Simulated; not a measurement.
Reaction (SMILES): CO[SiH2]OC → [CH2]O[SiH2]OC + H atom (the C-H bond at the site shown breaks; other sites are not compared here)
Geometries: B3LYP-D3(BJ)/def2-TZVP minima from the program, one conformer each, not searched for the lowest.

Wanted: bond dissociation energy (electronic energy difference), in eV. Correlated levels leave the core frozen unless marked. Open shells are spin-unrestricted. No spin-orbit coupling. Non-relativistic. CBS(X,Y): correlation extrapolated as X^-3; Hartree-Fock from the larger set. The bracket is a focal-point correction in the basis named.

```
level                                                                 program  bond dissociation energy (eV)
-------------------------------------------------------------  --------------  -----------------------------
HF/cc-pV(Q+d)Z                                                        unnamed                           3.48
revPBE-D3(BJ)/def2-TZVPD                                      unnamed + dftd3                           4.27
revPBE-D4/def2-TZVPD                                          unnamed + dftd4                           4.28
r2SCAN-D3(BJ)/def2-TZVPD                                      unnamed + dftd3                           4.28
r2SCAN-D4/def2-TZVPD                                          unnamed + dftd4                           4.28
B3LYP-D4/def2-TZVPD                                           unnamed + dftd4                           4.41
B3LYP/def2-TZVPD                                                      unnamed                           4.40
PBE0-D3(BJ)/def2-TZVPD                                        unnamed + dftd3                           4.34
PBE0/def2-QZVPP                                                       unnamed                           4.33
CAM-B3LYP/def2-TZVPD                                                  unnamed                           4.42
LC-wPBE-D3(BJ)/def2-TZVPD                                     unnamed + dftd3                           4.33
LC-wPBE-D4/def2-TZVPD                                         unnamed + dftd4                           4.33
wB97M-V/def2-TZVPD                                                    unnamed                           4.49
B2PLYP/def2-TZVPD                                                     unnamed                           4.40
RPA@PBE/cc-pV(T+d)Z                                                   unnamed                           4.45
MP2/6-31G                                                             unnamed                           4.05
MP2/6-31G*                                                            unnamed                           4.21
RI-MP2/cc-pV(T+d)Z                                                    unnamed                           4.47
CCSD/STO-3G                                                           unnamed                           4.92
CCSD(T)/cc-pV(D+d)Z                                                   unnamed                           4.36
RI-MP2/CBS(cc-pV(T+d)Z,cc-pV(Q+d)Z)+[CCSD(T)-MP2]/cc-pV(T+d)Z         unnamed                           4.56
```
